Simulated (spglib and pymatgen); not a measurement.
# NaS in P6₃/mmc

Space group P6₃/mmc (No. 194); a = b = 4.452 Å, c = 10.176 Å, α = β = 90.00°, γ = 120.00°

| atom | site | symmetry | x | y | z |
|---|---|---|---|---|---|
| Na | 2a | -3m. | 0.0000 | 0.0000 | 0.0000 |
| Na | 2c | -6m2 | 0.3333 | 0.6667 | 0.2500 |
| S | 4f | 3m. | 0.6667 | 0.3333 | 0.1442 |

The cell is strained by +3 % along [100]; perpendicular directions and fractional coordinates are kept.

Task: Which space group has the crystal after this change?

Result: Orthorhombic, point group mmm (order 8, from 24), Pearson symbol oS16. Geometry alone; nothing is said of energy. Sites in one of the equivalent settings:

Space group Cmcm (No. 63); a = 4.585 Å, b = 7.710 Å, c = 10.176 Å, α = β = γ = 90.00°

| atom | site | symmetry | x | y | z |
|---|---|---|---|---|---|
| Na | 4a | 2/m.. | 0.0000 | 0.0000 | 0.0000 |
| Na | 4c | m2m | 0.0000 | 0.3333 | 0.2500 |
| S | 8f | m.. | 0.0000 | 0.6667 | 0.1442 |

Structure: Materials Project mp-2400, relaxed with DFT. By spglib and pymatgen, symprec 0.01 Å.
